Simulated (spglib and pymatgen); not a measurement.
```yaml
crystal:
  lattice:
    - [5.51828, -3.64066, 0.00000]
    - [5.51828, 3.64066, 0.00000]
    - [-2.37392, 0.00000, 5.29474]
  atoms:
    - { symbol: Mn, position: [0.84667, 0.64173, 0.30870] }
    - { symbol: Mn, position: [0.15333, 0.35827, 0.69130] }
    - { symbol: Mn, position: [0.35827, 0.15333, 0.19130] }
    - { symbol: Mn, position: [0.64173, 0.84667, 0.80870] }
    - { symbol: H, position: [0.78021, 0.03959, 0.30398] }
    - { symbol: H, position: [0.21979, 0.96041, 0.69602] }
    - { symbol: H, position: [0.96041, 0.21979, 0.19602] }
    - { symbol: H, position: [0.03959, 0.78021, 0.80398] }
    - { symbol: S, position: [0.31469, 0.68531, 0.25000] }
    - { symbol: S, position: [0.68531, 0.31469, 0.75000] }
    - { symbol: O, position: [0.54413, 0.67379, 0.42125] }
    - { symbol: O, position: [0.45587, 0.32621, 0.57875] }
    - { symbol: O, position: [0.32621, 0.45587, 0.07875] }
    - { symbol: O, position: [0.67379, 0.54413, 0.92125] }
    - { symbol: O, position: [0.94494, 0.68416, 0.70235] }
    - { symbol: O, position: [0.05506, 0.31584, 0.29765] }
    - { symbol: O, position: [0.31584, 0.05506, 0.79765] }
    - { symbol: O, position: [0.68416, 0.94494, 0.20235] }
    - { symbol: O, position: [0.85045, 0.25345, 0.60181] }
    - { symbol: O, position: [0.14955, 0.74655, 0.39819] }
    - { symbol: O, position: [0.74655, 0.14955, 0.89819] }
    - { symbol: O, position: [0.25345, 0.85045, 0.10181] }
```

### Question
Find the space group, the conventional cell and the occupied Wyckoff positions.

### Answer
Monoclinic, point group 2/m, Pearson symbol mS44; the primitive cell holds 22 atoms. Sites, in one of the equivalent choices of origin:

Space group C2/c (No. 15); a = 11.0366 Å, b = 7.2813 Å, c = 5.8026 Å, α = γ = 90.00°, β = 114.15°

| atom | site | symmetry | x | y | z |
|---|---|---|---|---|---|
| Mn | 8f | 1 | 0.2558 | 0.1025 | 0.1913 |
| H | 8f | 1 | 0.0901 | 0.1297 | 0.6960 |
| S | 4e | 2 | 0.0000 | 0.3147 | 0.2500 |
| O | 8f | 1 | 0.1090 | 0.4352 | 0.4213 |
| O | 8f | 1 | 0.3145 | 0.3696 | 0.2024 |
| O | 8f | 1 | 0.0519 | 0.2015 | 0.1018 |

Structure: Materials Project mp-24250, relaxed with DFT. (spglib and pymatgen; tolerance 0.01 Å.)
